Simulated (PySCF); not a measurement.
Gas-phase reaction: WO₂(OH)₂ ⇌ WO₃ + O + 2 H

Computed with PySCF (xtb for GFN2) and rigid-rotor harmonic-oscillator thermochemistry at 1 bar. † marks an energy on the PBE0/def2-TZVP geometry and frequencies; other levels use their own. MP2 freezes the core. Open shells (unrestricted): O (multiplicity 3, electronic degeneracy 9), H (multiplicity 2); the rest are closed-shell singlets. GFN2 has no spin-polarisation term. Spin-orbit splitting is ignored; it lowers the true energy and changes the entropy of O. B3LYP is the form with VWN-RPA correlation. W: scalar-relativistic def2 core potential, no spin-orbit coupling. No R ln 2 is added for the mirror-image form of WO₂(OH)₂. MP2 isn't extrapolated to the basis-set limit; its ΔH°(298 K) is 1158.2 kJ in def2-SVP and 1228.8 kJ in def2-TZVPP. The harmonic model lacks anharmonicity and excited electronic states, which grow with temperature; levels with a mode under 35 cm⁻¹ are left out. Warning, point group unlike the PBE0 one: WO₂(OH)₂ (GFN2-xTB).

ΔH° and ΔS° at 298 K: B3LYP/def2-TZVP† 1243 kJ, 342 J/K; BLYP/def2-TZVP† 1223 kJ, 342 J/K; GFN2-xTB 1654 kJ, 339 J/K; M06-2X/def2-TZVP† 1279 kJ, 342 J/K; MP2/def2-TZVPP† 1229 kJ, 342 J/K; PBE/def2-TZVP† 1241 kJ, 342 J/K.

With the heat capacities included, give log10 K (1 bar) at 600, 800, 1200, 1400, 2000 K from B3LYP/def2-TZVP†, BLYP/def2-TZVP†, GFN2-xTB, M06-2X/def2-TZVP†, MP2/def2-TZVPP†, PBE/def2-TZVP†.


```csv
T (K),B3LYP/def2-TZVP†,BLYP/def2-TZVP†,GFN2-xTB,M06-2X/def2-TZVP†,MP2/def2-TZVPP†,PBE/def2-TZVP†
600,-90.2,-88.4,-126.2,-93.3,-89.0,-90.0
800,-63.1,-61.7,-90.1,-65.4,-62.1,-62.9
1200,-35.9,-35.0,-54.0,-37.4,-35.2,-35.8
1400,-28.1,-27.3,-43.6,-29.4,-27.6,-28.0
2000,-14.1,-13.6,-25.1,-15.0,-13.7,-14.0
```
